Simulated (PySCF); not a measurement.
Method: PySCF with B3LYP-D3(BJ)/def2-TZVP // PBE-D3(BJ)/def2-SVP. All species are isolated molecules in the gas phase. One relaxed conformer stands for a flexible species; it need not be the lowest. B3LYP has the VWN-RPA correlation part, as in Gaussian. 

Reference species: [Zr(OH)4] (neutral, multiplicity 1).

```
Property                                 Result
-------------------------------------  --------
charge on the central atom (Mulliken)    1.82 e
coordination number                           4
LUMO                                   -0.29 eV
```

Changed species: [Zr(NH2)4] (4 of 4 OH replaced by NH2; the reference has 0 of 4 OH replaced by NH2).

Q: Give the shifts of the charge on the central atom (Mulliken), coordination number and LUMO.

A: the charge on the central atom (Mulliken) decreases by 0.13 e, to 1.69 e; the coordination number is nearly the same; the LUMO falls by 0.04 eV, to -0.33 eV.
